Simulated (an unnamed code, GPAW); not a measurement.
## How CuAgS2 (model structure) absorbs and reflects light

Aim: the dielectric function of CuAgS2 (model structure), and the optical constants that follow from it. The structure is a model built here, which may or may not match a known phase. It was built so: All O replaced by S in the C2/m structure of CuAgO2. The cell is first relaxed with the unnamed code.

Main program and level: GPAW 26.7.0; DFT, PBE, plane-wave PAW (GPAW data sets), scalar-relativistic, RPA, optical limit.

### 1. Set-up

It takes space group C2/m (No. 12, monoclinic). The conventional cell has a = 7.118 Å, b = 3.291 Å, c = 6.881 Å, α = 90.00°, β = 107.99°, γ = 90.00°. Nearest to Ag lie 6 S at 2.59 to 3.18 Å. Nearest to Cu lie 4 S at 2.19 Å. Nearest to S lie 3 Cu at 2.19 to 3.22 Å and 3 Ag at 2.59 to 3.18 Å. All O replaced by S in the C2/m structure of CuAgO2. Farther neighbours and most contacts between anions are not listed.

### 2. Relaxation

The structure was built or cut out here, so it is relaxed before any spectrum is computed.

This step: DFT, PBE, plane-wave PAW, default files, scalar-relativistic, relaxation (unnamed code).

input.yaml reads:

```yaml
crystal:
  lattice:
    - [3.55920235, -1.64544861, 0.0]
    - [3.55920235, 1.64544861, 0.0]
    - [-2.12480092, 0.0, 6.5445129]
  atoms:
    - { symbol: Ag, position: [0.0, 0.0, 0.0] }
    - { symbol: Cu, position: [0.5, 0.5, 0.5] }
    - { symbol: S, position: [0.8543, 0.8543, 0.301] }
    - { symbol: S, position: [0.1457, 0.1457, 0.699] }
kpoints:
  mp_grid: { grid: [8, 8, 4] }
scf:
  occupations: { method: fermi_dirac, width: 0.05 }
hamiltonian:
  xc: pbe
output:
  forces: true
  stress: true
  write_density: true
  write_potential: true
  elf: true
  volumetric_format: npy
relax:
  f_tol: 0.02
  max_steps: 50
  cell: {}
```

On the command line:

```bash
> dft run input.yaml --threads 1 --pin off --max-ram 4096MiB --backend cpu --events-out ev --progress --plain --runs-dir out
```

Numbers of over 12 decimals in the logs are rounded to 6 here.

The log of the run:

```text
Engine: dft, x86_64-unknown-linux-gnu
Pseudopotentials: kind: paw
Pseudopotential: Ag, paw, valence charge 19, recommended cutoff 420 eV (normal), Ag.paw
Pseudopotential: Cu, paw, valence charge 19, recommended cutoff 420 eV (normal), Cu.paw
Pseudopotential: S, paw, valence charge 6, recommended cutoff 420 eV (normal), S.paw
Functional definition: PBE
  parameter kappa = 0.804
  parameter beta = 0.066725
  exchange = pbe_x(kappa = kappa, mu = beta*pi^2/3)
  correlation = pbe_c(beta = beta)
Crystal: 4 atoms, lattice volume = 76.656 Å³
Basis set: ecut = 420 eV, 1503 PW (Γ), exchange–correlation on 54×54×96 points (8 copies of the dense FFT grid, shifted against one another)
Bands: 30, of which v1, the nominal top of the filled ones, is band 25 counted from 1 (24 counted from 0)
Symmetry: 4 space group operations
Space group: C2/m (ITA 12), of the structure as read, at distance tolerance 4.2e-5 Å
k-points: 78 of 256
Non-local potential: Ag, projectors of the file, l = 0: 3, l = 1: 2, l = 2: 2, l = 3: 1
Non-local potential: Cu, projectors of the file, l = 0: 3, l = 1: 2, l = 2: 3, l = 3: 1
Non-local potential: S, projectors of the file, l = 0: 2, l = 1: 2, l = 2: 2
PAW form: soft (Blöchl's): semilocal exchange-correlation on the pseudo side does not see the compensation charge
PAW one-centre angular grid: Ag, 590 points (default); XC on 64 Gauss nodes
PAW one-centre angular grid: Cu, 590 points (default); XC on 64 Gauss nodes
PAW one-centre angular grid: S, 110 points (default); XC on 64 Gauss nodes
Initial density: superposition of atomic densities (neutral atoms: chi_scale 0, normalization atom), corrected by the library's trained network
Initial wavefunctions: pseudopotential atomic-orbital guess
Functional: x = pbe(κ = 0.804, μ = 0.219515), c = pbe(β = 0.066725)
SCF iter   1: F=—  HF=-16019.895982 eV  |F-HF|=—  |Δ(HF+E_count)|=         —  Δρ=2.24e-3  dr2=2.72e-3  ethr=1.77e-3  ⟨swp⟩=6.1  Hψ=10081  notcnv=0
preconditioner: auto → Kerker (q_TF=auto, 2.541 Å⁻¹)  [metal: Δε(μ)=0.018 eV  Ē_g=8.705 eV  σ=0.050 eV  W_gap=0.09  n_scr=24 (ndim 8)  ℏωp=24.7 eV  f_vac=0.003  D(μ)=0.77/eV (n_scr^D=2)]
SCF iter   2: F=—  HF=-16019.895819 eV  |F-HF|=—  |Δ(HF+E_count)|=   1.62e-4  Δρ=1.32e-3  dr2=1.41e-3  ethr=5.44e-6  ⟨swp⟩=2.1  Hψ=4028  notcnv=0
SCF iter   3: F=—  HF=-16019.895780 eV  |F-HF|=—  |Δ(HF+E_count)|=   3.89e-5  Δρ=4.47e-4  dr2=2.25e-4  ethr=2.83e-6  ⟨swp⟩=1.8  Hψ=3086  notcnv=0
SCF iter   4: F=—  HF=-16019.895756 eV  |F-HF|=—  |Δ(HF+E_count)|=   2.39e-5  Δρ=3.14e-4  dr2=1.06e-4  ethr=4.50e-7  ⟨swp⟩=2.0  Hψ=3445  notcnv=0
SCF iter   5: F=—  HF=-16019.895743 eV  |F-HF|=—  |Δ(HF+E_count)|=   1.29e-5  Δρ=8.69e-5  dr2=1.79e-5  ethr=2.12e-7  ⟨swp⟩=2.1  Hψ=3268  notcnv=0
SCF iter   6: F=—  HF=-16019.895675 eV  |F-HF|=—  |Δ(HF+E_count)|=   6.85e-5  Δρ=4.06e-5  dr2=2.25e-6  ethr=3.58e-8  ⟨swp⟩=2.0  Hψ=3421  notcnv=0
SCF iter   7: F=—  HF=-16019.895675 eV  |F-HF|=—  |Δ(HF+E_count)|=   2.33e-8  Δρ=1.57e-5  dr2=2.64e-7  ethr=4.50e-9  ⟨swp⟩=2.2  Hψ=3378  notcnv=0
SCF iter   8: F=-16019.895675 eV  HF=-16019.895675 eV  |F-HF|=4.03e-9  |Δ(HF+E_count)|=   7.82e-9  Δρ=4.82e-6  dr2=2.23e-8  ethr=2.00e-10  ⟨swp⟩=8.1  Hψ=14177  notcnv=0
SCF 1 converged in 8 iterations: F = -16019.895675 eV  dr2 = 2.23e-8
  greatest PAW one-centre occupation: 1.000 electrons in one spin orbital (limit 2), on the Ag atom at site 0 (counted from 0), in its partial waves of l = 0
relax step   1: F+E_penalty+E_count = -16019.89567490 eV  Δ(F+E_penalty+E_count) = +0.000e0 eV  max|allowed force component| = 1.092e0 eV/Å  Δτ_max = 0.0000 Å  P = +0.931 GPa  Ω = 76.656 Å³  (8 SCF iters, dr2 threshold 1.00e-7 eV, accepted)
Crystal: 4 atoms, lattice volume = 74.923 Å³
Basis set: ecut = 420 eV, 1475 PW (Γ), exchange–correlation on 54×54×96 points (8 copies of the dense FFT grid, shifted against one another)
Initial density: handed on by an earlier stage of this run
Initial wavefunctions: those handed on with the density
iter 1 solved again at ethr=7.57e-5 eV; its pass at ethr=3.10e-3 eV (dr2=3.78e-2 eV) is discarded
SCF iter   1: F=—  HF=-16020.099067 eV  |F-HF|=—  |Δ(HF+E_count)|=         —  Δρ=8.16e-3  dr2=3.79e-2  ethr=7.57e-5  ⟨swp⟩=1.1  Hψ=13789  notcnv=0
preconditioner: auto → Kerker (q_TF=auto, 2.550 Å⁻¹)  [metal: Δε(μ)=0.093 eV  Ē_g=8.803 eV  σ=0.050 eV  W_gap=0.39  n_scr=24 (ndim 8)  ℏωp=25.0 eV  f_vac=0.004  D(μ)=0.54/eV (n_scr^D=2)]
SCF iter   2: F=—  HF=-16020.094593 eV  |F-HF|=—  |Δ(HF+E_count)|=   4.47e-3  Δρ=3.46e-3  dr2=6.61e-3  ethr=7.57e-5  ⟨swp⟩=2.8  Hψ=3434  notcnv=0
SCF iter   3: F=—  HF=-16020.093910 eV  |F-HF|=—  |Δ(HF+E_count)|=   6.83e-4  Δρ=1.58e-3  dr2=1.53e-3  ethr=1.32e-5  ⟨swp⟩=2.6  Hψ=3649  notcnv=0
SCF iter   4: F=—  HF=-16020.093766 eV  |F-HF|=—  |Δ(HF+E_count)|=   1.44e-4  Δρ=4.64e-4  dr2=1.61e-4  ethr=3.07e-6  ⟨swp⟩=2.2  Hψ=3416  notcnv=0
SCF iter   5: F=—  HF=-16020.093765 eV  |F-HF|=—  |Δ(HF+E_count)|=   8.06e-7  Δρ=1.54e-4  dr2=2.23e-5  ethr=3.22e-7  ⟨swp⟩=2.0  Hψ=3453  notcnv=0
SCF iter   6: F=—  HF=-16020.093767 eV  |F-HF|=—  |Δ(HF+E_count)|=   1.68e-6  Δρ=3.85e-5  dr2=1.44e-6  ethr=4.46e-8  ⟨swp⟩=2.1  Hψ=3652  notcnv=0
SCF iter   7: F=—  HF=-16020.093767 eV  |F-HF|=—  |Δ(HF+E_count)|=   5.68e-7  Δρ=2.49e-5  dr2=5.81e-7  ethr=8.00e-10  ⟨swp⟩=9.1  Hψ=17586  notcnv=0
SCF iter   8: F=-16020.093767 eV  HF=-16020.093767 eV  |F-HF|=3.27e-8  |Δ(HF+E_count)|=   3.82e-8  Δρ=4.50e-6  dr2=3.05e-8  ethr=8.00e-10  ⟨swp⟩=8.5  Hψ=15772  notcnv=0
SCF 2 converged in 8 iterations: F = -16020.093767 eV  dr2 = 3.05e-8
relax step   2: F+E_penalty+E_count = -16020.09376737 eV  Δ(F+E_penalty+E_count) = -1.981e-1 eV  max|allowed force component| = 5.380e-1 eV/Å  Δτ_max = 0.0883 Å  P = +1.446 GPa  Ω = 74.923 Å³  energy of the carried Pulay correction = +4.289e-4 eV  (8 SCF iters, dr2 threshold 4.00e-7 eV, accepted)
Crystal: 4 atoms, lattice volume = 76.266 Å³
Basis set: ecut = 420 eV, 1495 PW (Γ), exchange–correlation on 54×54×96 points (8 copies of the dense FFT grid, shifted against one another)
iter 1 solved again at ethr=1.39e-4 eV; its pass at ethr=3.10e-3 eV (dr2=6.94e-2 eV) is discarded
SCF iter   1: F=—  HF=-16020.180378 eV  |F-HF|=—  |Δ(HF+E_count)|=         —  Δρ=1.15e-2  dr2=6.86e-2  ethr=1.39e-4  ⟨swp⟩=2.0  Hψ=16769  notcnv=0
preconditioner: auto → LDOS  [metal: Δε(μ)=0.067 eV  Ē_g=8.799 eV  σ=0.050 eV  W_gap=0.32  n_scr=24 (ndim 8)  ℏωp=24.8 eV  f_vac=0.013  D(μ)=0.53/eV (n_scr^D=2)  β→1.0]
SCF iter   2: F=—  HF=-16020.207127 eV  |F-HF|=—  |Δ(HF+E_count)|=   2.67e-2  Δρ=2.11e-2  dr2=2.39e-1  ethr=1.37e-4  ⟨swp⟩=3.1  Hψ=5054  notcnv=0  recentre
SCF iter   3: F=—  HF=-16020.175065 eV  |F-HF|=—  |Δ(HF+E_count)|=   3.21e-2  Δρ=6.06e-3  dr2=1.88e-2  ethr=1.37e-4  ⟨swp⟩=3.0  Hψ=5463  notcnv=0  defer=2
SCF iter   4: F=—  HF=-16020.172896 eV  |F-HF|=—  |Δ(HF+E_count)|=   2.17e-3  Δρ=3.67e-4  dr2=6.96e-5  ethr=3.76e-5  ⟨swp⟩=2.0  Hψ=3048  notcnv=0  defer=2
SCF iter   5: F=—  HF=-16020.172925 eV  |F-HF|=—  |Δ(HF+E_count)|=   2.87e-5  Δρ=2.72e-4  dr2=3.62e-5  ethr=1.39e-7  ⟨swp⟩=2.0  Hψ=3980  notcnv=0  defer=2
SCF iter   6: F=—  HF=-16020.172926 eV  |F-HF|=—  |Δ(HF+E_count)|=   1.46e-6  Δρ=7.08e-5  dr2=3.48e-6  ethr=7.24e-8  ⟨swp⟩=1.6  Hψ=2541  notcnv=0  defer=2
SCF iter   7: F=-16020.172925 eV  HF=-16020.172925 eV  |F-HF|=8.74e-8  |Δ(HF+E_count)|=   7.71e-7  Δρ=9.36e-6  dr2=7.86e-8  ethr=8.00e-10  ⟨swp⟩=8.5  Hψ=19636  notcnv=0
SCF 3 converged in 7 iterations: F = -16020.172925 eV  dr2 = 7.86e-8
relax step   3: F+E_penalty+E_count = -16020.17292540 eV  Δ(F+E_penalty+E_count) = -7.916e-2 eV  max|allowed force component| = 1.192e-1 eV/Å  Δτ_max = 0.0793 Å  P = +0.410 GPa  Ω = 76.266 Å³  energy of the carried Pulay correction = +9.554e-5 eV  (7 SCF iters, dr2 threshold 4.00e-7 eV, accepted)
[...]
relax step   4: F+E_penalty+E_count = -16020.17845836 eV  Δ(F+E_penalty+E_count) = -5.533e-3 eV  max|allowed force component| = 2.609e-2 eV/Å  Δτ_max = 0.0238 Å  P = -0.056 GPa  Ω = 76.289 Å³  energy of the carried Pulay correction = +8.995e-5 eV  (6 SCF iters, dr2 threshold 4.00e-7 eV, accepted)
[...]
relax step   5: F+E_penalty+E_count = -16020.17905319 eV  Δ(F+E_penalty+E_count) = -5.948e-4 eV  max|allowed force component| = 4.561e-3 eV/Å  Δτ_max = 0.0095 Å  P = -0.031 GPa  Ω = 76.039 Å³  energy of the carried Pulay correction = +1.514e-4 eV  (6 SCF iters, dr2 threshold 6.80e-8 eV, accepted)
[...]
relax step   6: F+E_penalty+E_count = -16020.17914388 eV  Δ(F+E_penalty+E_count) = -9.069e-5 eV  max|allowed force component| = 1.802e-3 eV/Å  Δτ_max = 0.0038 Å  P = -0.013 GPa  Ω = 75.924 Å³  energy of the carried Pulay correction = +1.799e-4 eV  (6 SCF iters, dr2 threshold 1.98e-8 eV, accepted)
[...]
relax step   7: F+E_penalty+E_count = -16020.17939256 eV  Δ(F+E_penalty+E_count) = -2.487e-4 eV  max|allowed force component| = 2.188e-3 eV/Å  Δτ_max = 0.0000 Å  P = +0.013 GPa  Ω = 75.924 Å³  stress off target by 5.83e-2 GPa  SCF on the basis re-selected at this cell (its energy is not comparable with the rows above)  (8 SCF iters)
[...]
relax step   8: F+E_penalty+E_count = -16020.17942671 eV  Δ(F+E_penalty+E_count) = -3.415e-5 eV  max|allowed force component| = 1.270e-3 eV/Å  Δτ_max = 0.0006 Å  P = -0.001 GPa  Ω = 75.984 Å³  energy of the carried Pulay correction = -1.200e-5 eV  (6 SCF iters, dr2 threshold 8.50e-9 eV, accepted)
[...]
relax step   9: F+E_penalty+E_count = -16020.17943349 eV  Δ(F+E_penalty+E_count) = -6.781e-6 eV  max|allowed force component| = 1.429e-3 eV/Å  Δτ_max = 0.0012 Å  P = +0.003 GPa  Ω = 76.054 Å³  energy of the carried Pulay correction = -2.606e-5 eV  (10 SCF iters, accepted)
iter 1 solved again at ethr=1.36e-7 eV; its pass at ethr=3.10e-3 eV (dr2=6.79e-5 eV) is discarded
SCF iter   1: F=—  HF=-16020.179384 eV  |F-HF|=—  |Δ(HF+E_count)|=         —  Δρ=9.05e-5  dr2=1.33e-7  ethr=1.36e-7  ⟨swp⟩=3.0  Hψ=15830  notcnv=0
preconditioner: auto → Kerker (q_TF=auto, 2.544 Å⁻¹)  [metal: Δε(μ)=0.023 eV  Ē_g=8.757 eV  σ=0.050 eV  W_gap=0.12  n_scr=24 (ndim 8)  ℏωp=24.8 eV  f_vac=0.011  D(μ)=0.49/eV (n_scr^D=0)]
SCF iter   2: F=—  HF=-16020.179441 eV  |F-HF|=—  |Δ(HF+E_count)|=   5.79e-5  Δρ=4.59e-5  dr2=3.46e-8  ethr=2.66e-10  ⟨swp⟩=2.0  Hψ=3490  notcnv=0
SCF iter   3: F=—  HF=-16020.179464 eV  |F-HF|=—  |Δ(HF+E_count)|=   2.26e-5  Δρ=2.15e-6  dr2=2.23e-9  ethr=6.92e-11  ⟨swp⟩=2.0  Hψ=3381  notcnv=0
SCF iter   4: F=—  HF=-16020.179464 eV  |F-HF|=—  |Δ(HF+E_count)|=  9.46e-10  Δρ=1.02e-6  dr2=5.13e-10  ethr=4.46e-12  ⟨swp⟩=2.0  Hψ=3589  notcnv=0
SCF iter   5: F=-16020.179464 eV  HF=-16020.179464 eV  |F-HF|=3.09e-11  |Δ(HF+E_count)|=  1.44e-10  Δρ=2.00e-7  dr2=1.62e-11  ethr=1.00e-12  ⟨swp⟩=4.6  Hψ=11303  notcnv=0
SCF 10 converged in 5 iterations: F = -16020.179464 eV  dr2 = 1.62e-11
relax step  10: F+E_penalty+E_count = -16020.17946405 eV  Δ(F+E_penalty+E_count) = -3.056e-5 eV  max|allowed force component| = 1.431e-3 eV/Å  Δτ_max = 0.0000 Å  P = +0.003 GPa  Ω = 76.054 Å³  stress off target by 7.74e-3 GPa  SCF on the basis re-selected at this cell (its energy is not comparable with the rows above)  (5 SCF iters)
basis re-selected at this cell: Δ(F+E_penalty+E_count) = -3.056e-5 eV, ΔP = -0.000 GPa vs the last step (what re-selecting the basis moved, of the pressure what is left beyond the Pulay correction that the steps carried, after the strain that the cell walked since its last selection, with what the two solves' SCF thresholds leave and, on support functions, any second-order correction that the steps lacked; it is no m [...]
SCF converged after 5 iterations
Free energy (F): -16020.179464 eV
Harris-Foulkes:  -16020.179464 eV  (|F-HF|=3.09e-11)
Internal energy: -16020.174969 eV  (E = F + TS)
E sigma→0 (E₀):  -16020.177217 eV
Entropy (-TS):   -0.004495 eV (-1.124 meV/atom)
Fermi energy:    8.956133 eV
--- Per-component energies (eV) ---
  E_band       = -858.565048
  E_kinetic    = 1037.179464
  E_local      = -8801.588906  (includes V_loc(G=0)·N_el)
  E_nonlocal   = 525.733466
  E_hartree    = 3885.863001
  E_xc         = -466.512158
  E_vxc        = -522.455866  (∫ρ·V_xc dr)
  E_paw        = -6763.433360  (= ΣΔE_a)
  E_vpaw       = -869.159512  (= ΣTr[D̂ρ^β])
  E_aug_tail   = 0.000589  (compensation charges beyond the density's cutoff)
  E_ewald      = -5437.417065
  E_smearing   = -0.004495  (= −TS)
  E_closure    = -0.000000  (closes the sum)
  Σ components = -16020.179464   (vs F -16020.179464, Δ=0.00e0)
--- Forces (eV/Å), atoms counted from 1 ---
  atom   1  Ag     0.00000000     0.00000000     0.00000000
  atom   2  Cu     0.00000000     0.00000000     0.00000000
  atom   3  S      0.00026825     0.00000000     0.00143100
  atom   4  S     -0.00026825    -0.00000000    -0.00143100
  max |Σ_I F_I| component: 0.00e0 eV/Å
--- Stress (GPa, compression-positive) ---
        0.000696       0.000000       0.002551
        0.000000       0.001449       0.000000
        0.002551       0.000000       0.006812
  P = ⅓ Tr σ = 0.0030 GPa (0.030 kbar)
--- Band table (eV; the first three rows and the last of 78) ---
  k-point 0: bands = [... 21 lower, 6.8204, 7.5553, 8.4524, 8.9494, 10.2399, 11.3394, 12.6849, 15.7171, ... 1 higher]
  k-point 1: bands = [... 21 lower, 7.0808, 7.6020, 7.7200, 9.0439, 10.2204, 11.9906, 12.9995, 15.4424, ... 1 higher]
  k-point 2: bands = [... 21 lower, 6.8098, 7.7643, 7.8712, 8.8020, 10.1989, 12.8084, 13.1960, 15.1426, ... 1 higher]
  k-point 77: bands = [... 21 lower, 6.6211, 7.5390, 7.7273, 8.9726, 9.7109, 11.8620, 13.6192, 15.7633, ... 1 higher]
--- Relaxed structure (8 steps of the walk, 8 accepted, 2 SCFs on fresh bases) ---
  F+E_penalty+E_count = -16020.17946405 eV   max|allowed force component| = 1.431e-3 eV/Å   (the final SCF, on the basis selected at the relaxed cell)
  cell:  # Å, volume = 76.0538 Å³
    - [3.846622, -1.702268, -0.031287]
    - [3.846622, 1.702268, -0.031287]
    - [-2.353916, -1.5941634210061992e-16, 5.826566]
  atoms:
    - { symbol: Ag, position: [2.4962663621365137e-19, 2.496266362136515e-19, 5.301306613596271e-19] }
    - { symbol: Cu, position: [0.500000, 0.500000, 0.5] }
    - { symbol: S, position: [0.844936, 0.844936, 0.273463] }
    - { symbol: S, position: [0.155064, 0.155064, 0.726537] }
```

The job ended after 56 s (1 thread of Intel Xeon Platinum 8559C (Emerald Rapids), shared host; peak memory 0.51 GiB).

Relaxation path:

| step | energy less that of the first step (eV) | largest force component (eV/Å) | pressure (GPa) | volume (Å³) |
| --- | --- | --- | --- | --- |
| 1 | 0.0000 | 1.0922 | 0.93 | 76.66 |
| 2 | -0.1981 | 0.5380 | 1.45 | 74.92 |
| 3 | -0.2773 | 0.1192 | 0.41 | 76.27 |
| 4 | -0.2828 | 0.0261 | -0.06 | 76.29 |
| 5 | -0.2834 | 0.0046 | -0.03 | 76.04 |
| 6 | -0.2835 | 0.0018 | -0.01 | 75.92 |
| 7* | -0.2837 | 0.0022 | 0.01 | 75.92 |
| 8 | -0.2838 | 0.0013 | 0.00 | 75.98 |
| 9 | -0.2838 | 0.0014 | 0.00 | 76.05 |
| 10* | -0.2838 | 0.0014 | 0.00 | 76.05 |

Relaxation steps marked * repeat the geometry before them on a plane-wave basis chosen anew for their cell, so energy and pressure can jump there.

The run keeps the 4 symmetry operations that it works with, so distortions that break them were not tested.

| cell as run | before | after | change |
| --- | --- | --- | --- |
| a (Å) | 3.921 | 4.207 | +7.3 % |
| b (Å) | 3.921 | 4.207 | +7.3 % |
| c (Å) | 6.881 | 6.284 | -8.7 % |
| α (°) | 106.28 | 110.45 | +3.9 % |
| β (°) | 106.28 | 110.45 | +3.9 % |
| γ (°) | 49.62 | 47.74 | -3.8 % |
| volume (Å³/atom) | 19.16 | 19.01 | -0.8 % |

The atoms that moved most (Å, as changes of fractional coordinates times the final cell):

| atom | dx | dy | dz | length |
| --- | --- | --- | --- | --- |
| S3 | -0.007 | 0.000 | -0.160 | 0.160 |
| S4 | 0.007 | 0.000 | 0.160 | 0.160 |

The relaxed structure:

```
Ag Cu S
1.0
     3.84662   -1.70227   -0.03129
     3.84662    1.70227   -0.03129
    -2.35392    0.00000    5.82657
Ag Cu S
1 1 2
Direct
  0.00000 0.00000 0.00000
  0.50000 0.50000 0.50000
  0.84494 0.84494 0.27346
  0.15506 0.15506 0.72654
```

The relaxation ends with a largest force component of 0.0014 eV/Å and a pressure of 0.00 GPa.

(Continued in part 2 of 3.)

[Machine, clock and banner lines and Python warnings are left out of the logs.]

[Logs are printed without paths, hosts, clocks, repeated set-up lines and the standing remarks that a program may print on its own settings, such as how far it seeks lower states.]

[Hosts, paths, dates, database ids (printed as entryN), source tags and the programs' standing remarks are cut or masked in the printed files.]
